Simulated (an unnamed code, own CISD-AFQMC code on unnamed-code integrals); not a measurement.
C2H2O, SMILES `C#CO` (charge 0, multiplicity 1).

Cartesian coordinates (Å):
```xyz
5

C      1.0863     0.1395     0.0048
C     -0.0454    -0.1609     0.2559
O     -1.2555    -0.5686     0.5363
H      2.0863     0.4134    -0.2182
H     -1.8717     0.1766     0.5469
```
Charge 0, spin multiplicity 1.

Frozen-core energies in cc-pVDZ from the unnamed code at a geometry from B3LYP-D3(BJ)/def2-TZVP; the HF reference has <S^2> = 0.00 and the T1 diagnostic is 0.013.

| level | energy (Ha) | difference from CCSDT(Q) (mHa) |
|---|---|---|
| HF | -151.68056 | 469.41 |
| MP2 | -152.11591 | 34.06 |
| CCSD | -152.13237 | 17.61 |
| CCSD(T) | -152.14797 | 2.01 |
| CCSDT | -152.14835 | 1.62 |
| phaseless AFQMC, CISD trial (own CISD-AFQMC code on the unnamed code integrals; ±0.40 mHa) | -152.14991 | 0.06 |
| CCSDT(Q) | -152.14997 | 0.00 |
